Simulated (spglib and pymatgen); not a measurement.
```cif
data_Mn2P2Sr
_chemical_formula_sum 'Sr1 Mn2 P2'
_space_group_name_H-M_alt 'P-3m1'
_space_group_IT_number 164
_space_group_name_Hall '-P 3 2"'
_cell_length_a 3.85173
_cell_length_b 3.85173
_cell_length_c 7.12575
_cell_angle_alpha 90.000
_cell_angle_beta 90.000
_cell_angle_gamma 120.000
loop_
_atom_site_label
_atom_site_type_symbol
_atom_site_symmetry_multiplicity
_atom_site_Wyckoff_symbol
_atom_site_fract_x
_atom_site_fract_y
_atom_site_fract_z
_atom_site_occupancy
Sr1 Sr 1 a 0.00000 0.00000 0.00000 1
Mn1 Mn 2 d 0.66667 0.33333 0.38777 1
P1 P 2 d 0.33333 0.66667 0.29406 1
```

### Question
Which lines does a powder of this crystal give with Cu Kα1 radiation (λ = 1.54056 Å)?

### Answer
Simulated powder pattern, Cu Kα1, λ = 1.54056 Å (kinematic, ideal powder, no thermal factors, no anomalous dispersion; the 30 strongest lines at most, above 1 %, up to 2θ = 90°):

```json
[
 {"2θ (°)": "12.41", "d (Å)": "7.126", "I/Imax (%)": "2.4", "hkl": "(0001)"},
 {"2θ (°)": "24.97", "d (Å)": "3.563", "I/Imax (%)": "3.4", "hkl": "(0002)"},
 {"2θ (°)": "29.54", "d (Å)": "3.021", "I/Imax (%)": "100", "hkl": "(1 0 -1 1)+(0 1 -1 1)"},
 {"2θ (°)": "36.88", "d (Å)": "2.435", "I/Imax (%)": "44", "hkl": "(0 1 -1 2)+(1 0 -1 2)"},
 {"2θ (°)": "37.85", "d (Å)": "2.375", "I/Imax (%)": "16", "hkl": "(0003)"},
 {"2θ (°)": "46.92", "d (Å)": "1.935", "I/Imax (%)": "21", "hkl": "(1 0 -1 3)+(0 1 -1 3)"},
 {"2θ (°)": "47.15", "d (Å)": "1.926", "I/Imax (%)": "45", "hkl": "(1 1 -2 0)"},
 {"2θ (°)": "54.09", "d (Å)": "1.694", "I/Imax (%)": "2.8", "hkl": "(1 1 -2 2)"},
 {"2θ (°)": "56.63", "d (Å)": "1.624", "I/Imax (%)": "15", "hkl": "(0 2 -2 1)+(2 0 -2 1)"},
 {"2θ (°)": "58.71", "d (Å)": "1.571", "I/Imax (%)": "15", "hkl": "(0 1 -1 4)+(1 0 -1 4)"},
 {"2θ (°)": "61.32", "d (Å)": "1.511", "I/Imax (%)": "9.3", "hkl": "(2 0 -2 2)+(0 2 -2 2)"},
 {"2θ (°)": "61.98", "d (Å)": "1.496", "I/Imax (%)": "21", "hkl": "(1 1 -2 3)"},
 {"2θ (°)": "65.43", "d (Å)": "1.425", "I/Imax (%)": "1.4", "hkl": "(0005)"},
 {"2θ (°)": "68.71", "d (Å)": "1.365", "I/Imax (%)": "6.1", "hkl": "(0 2 -2 3)+(2 0 -2 3)"},
 {"2θ (°)": "72.00", "d (Å)": "1.311", "I/Imax (%)": "2.5", "hkl": "(0 1 -1 5)+(1 0 -1 5)"},
 {"2θ (°)": "76.70", "d (Å)": "1.241", "I/Imax (%)": "12", "hkl": "(2 1 -3 1)+(1 2 -3 1)"},
 {"2θ (°)": "78.49", "d (Å)": "1.218", "I/Imax (%)": "6.2", "hkl": "(2 0 -2 4)+(0 2 -2 4)"},
 {"2θ (°)": "80.79", "d (Å)": "1.189", "I/Imax (%)": "8.2", "hkl": "(1 2 -3 2)+(2 1 -3 2)"},
 {"2θ (°)": "84.50", "d (Å)": "1.146", "I/Imax (%)": "3.8", "hkl": "(1 1 -2 5)"},
 {"2θ (°)": "87.02", "d (Å)": "1.119", "I/Imax (%)": "6.7", "hkl": "(1 0 -1 6)+(0 1 -1 6)"},
 {"2θ (°)": "87.53", "d (Å)": "1.114", "I/Imax (%)": "6.3", "hkl": "(2 1 -3 3)+(1 2 -3 3)"},
 {"2θ (°)": "87.70", "d (Å)": "1.112", "I/Imax (%)": "7.2", "hkl": "(3 0 -3 0)"}
]
```

Coordinates from mp-5589 of the Materials Project (computed, not measured). (spglib and pymatgen; tolerance 0.01 Å.)
